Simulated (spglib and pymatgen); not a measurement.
NbAs2: a form to analyse

Input:

```xyz
6
Lattice="4.6956 -1.7124 0.0000 4.6956 1.7124 0.0000 -3.8659 0.0000 6.8400" Properties=species:S:1:pos:R:3 pbc="T T T"
Nb     0.7167     0.0000     1.3454
Nb     4.8087     0.0000     5.4946
As     6.2485     0.0000     3.2240
As    -0.7232     0.0000     3.6160
As     2.1283     0.0000     6.1195
As     3.3970     0.0000     0.7205
```

What is the symmetry of this crystal? Give space group, standard cell and sites.

Monoclinic, point group 2/m, Pearson symbol mS12; the primitive cell holds 6 atoms. Sites, in one of the equivalent choices of origin:

Space group C2/m (No. 12); a = 9.3913 Å, b = 3.4249 Å, c = 7.8569 Å, α = 90.00°, β = 119.47°, γ = 90.00°

| atom | site | symmetry | x | y | z |
|---|---|---|---|---|---|
| Nb | 4i | m | 0.1573 | 0.0000 | 0.1967 |
| As | 4i | m | 0.1406 | 0.0000 | 0.5287 |
| As | 4i | m | 0.4051 | 0.0000 | 0.1053 |

The structure is the DFT-relaxed one (GGA, GGA+U or r2SCAN) of Materials Project entry mp-7598. (spglib and pymatgen; tolerance 0.01 Å.)
